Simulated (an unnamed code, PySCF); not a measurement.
Breaking a bond: Be2, singlet.

- RKS-TPSSh = restricted TPSSh/cc-pVTZ in PySCF 2.14.0
- UKS-TPSSh = unrestricted TPSSh/cc-pVTZ in PySCF 2.14.0
- RKS-r2SCAN = restricted r2SCAN/cc-pVTZ in PySCF 2.14.0
- UKS-r2SCAN = unrestricted r2SCAN/cc-pVTZ (PySCF 2.14.0)
- RCCSD(T) = CCSD(T) on RHF/cc-pVTZ, frozen core run with the unnamed code
- MRCISD+Q = FIC MRCISD+Q on CASSCF(4,8)/cc-pVTZ, frozen core run with the unnamed code
- NEVPT2 = SC NEVPT2 on CASSCF(4,8)/cc-pVTZ, frozen core (unnamed code)
- NEVPT4(SD) = FIC NEVPT4(SD) on CASSCF(4,8)/cc-pVTZ, frozen core (unnamed code)
- RCCSDT = CCSDT on RHF/cc-pVTZ, frozen core run with the unnamed code
- RCCSDT(Q) = CCSDT(Q) on RHF/cc-pVTZ, frozen core (unnamed code)
- FCI = unnamed code with full CI/cc-pVTZ, frozen core

All curves are set to zero at 2.52 Å and compared with full CI in the same basis at 2.52, 2.64, 2.68, 2.76, 2.91, 3.11, 3.42, 3.75, 4.12, 4.52, 5.06, 5.52, 6.20, 6.77, 7.42 Å.

Problem. Order the methods by the spread of their error (largest minus smallest) over these points.

Solution. RCCSDT(Q) has the smallest spread and UKS-r2SCAN the largest. In order (kJ/mol): RCCSDT(Q) 0.24, RCCSDT 0.89, MRCISD+Q 1.57, NEVPT4(SD) 2.41, RCCSD(T) 2.90, NEVPT2 8.54, RKS-TPSSh 21.16, RKS-r2SCAN 27.71, UKS-TPSSh 29.26, UKS-r2SCAN 39.48.

Errors against full CI at some of the points (kJ/mol):

```csv
method,3.11 Å,3.75 Å,5.06 Å,6.20 Å,7.42 Å
RCCSDT(Q),-0.1,-0.2,-0.2,-0.2,-0.2
RCCSDT,-0.5,-0.8,-0.9,-0.9,-0.9
MRCISD+Q,-0.2,-1.0,-1.4,-1.4,-1.4
NEVPT4(SD),-0.7,-1.7,-2.3,-2.4,-2.4
RCCSD(T),-1.5,-2.3,-2.8,-2.9,-2.9
NEVPT2,-4.2,-6.9,-8.3,-8.5,-8.5
RKS-TPSSh,7.7,16.6,21.2,21.1,21.1
RKS-r2SCAN,10.7,22.5,27.6,27.6,27.4
UKS-TPSSh,15.9,24.7,29.3,29.2,29.2
UKS-r2SCAN,21.7,34.2,39.4,39.4,39.2
```

The unrestricted determinant behind UKS-TPSSh is spin-contaminated at 1.87 to 2.91 Å (<S²> up to 0.7, against 0.00 for a pure singlet). The unrestricted determinant behind UKS-r2SCAN is spin-contaminated at 1.87 to 3.11 Å (<S²> up to 0.8, against 0.00 for a pure singlet). Also computed but left out beside FCI, since their determinant holds another spin at the minimum (<S²> over 0.7 above the pure value): UHF, UCCSDT, UCCSDT(Q).
